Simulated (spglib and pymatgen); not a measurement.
Space group Cmmm (No. 65); a = 7.0204 Å, b = 11.2596 Å, c = 2.7811 Å, α = 90.00°, β = 90.00°, γ = 90.00°

| atom | site | symmetry | x | y | z |
|---|---|---|---|---|---|
| V | 4j | m2m | 0.5000 | 0.2771 | 0.5000 |
| V | 2c | mmm | 0.0000 | 0.5000 | 0.5000 |
| V | 2d | mmm | 0.5000 | 0.5000 | 0.5000 |
| Ir | 8p | ..m | 0.2745 | 0.1284 | 0.0000 |

In the conventional cell, repeated periodically, the V atom at (0.5000, 0.5000, 0.5000) of the first cell is replaced by Sc; no atom relaxes.

Task: What space group results, and how do the sites split?

Result: Orthorhombic, point group mmm (order 8, from 8), Pearson symbol oP16. Geometry alone; nothing is said of energy. Sites in one of the equivalent settings:

Space group Pmmm (No. 47); a = 2.7811 Å, b = 7.0204 Å, c = 11.2596 Å, α = β = γ = 90.00°

```json
[
 {"atom": "V", "site": "2t", "symmetry": "mm2", "x": "0.5000", "y": "0.5000", "z": "0.2771"},
 {"atom": "V", "site": "1f", "symmetry": "mmm", "x": "0.5000", "y": "0.5000", "z": "0.0000"},
 {"atom": "V", "site": "1b", "symmetry": "mmm", "x": "0.5000", "y": "0.0000", "z": "0.0000"},
 {"atom": "Ir", "site": "4u", "symmetry": "m..", "x": "0.0000", "y": "0.2745", "z": "0.1284"},
 {"atom": "V", "site": "2s", "symmetry": "mm2", "x": "0.5000", "y": "0.0000", "z": "0.2229"},
 {"atom": "V", "site": "1d", "symmetry": "mmm", "x": "0.5000", "y": "0.0000", "z": "0.5000"},
 {"atom": "Sc", "site": "1h", "symmetry": "mmm", "x": "0.5000", "y": "0.5000", "z": "0.5000"},
 {"atom": "Ir", "site": "4u", "symmetry": "m..", "x": "0.0000", "y": "0.2255", "z": "0.3716"}
]
```

The structure is the DFT-relaxed one (GGA, GGA+U or r2SCAN) of Materials Project entry mp-1079582. Worked out with spglib and pymatgen to 0.01 Å.
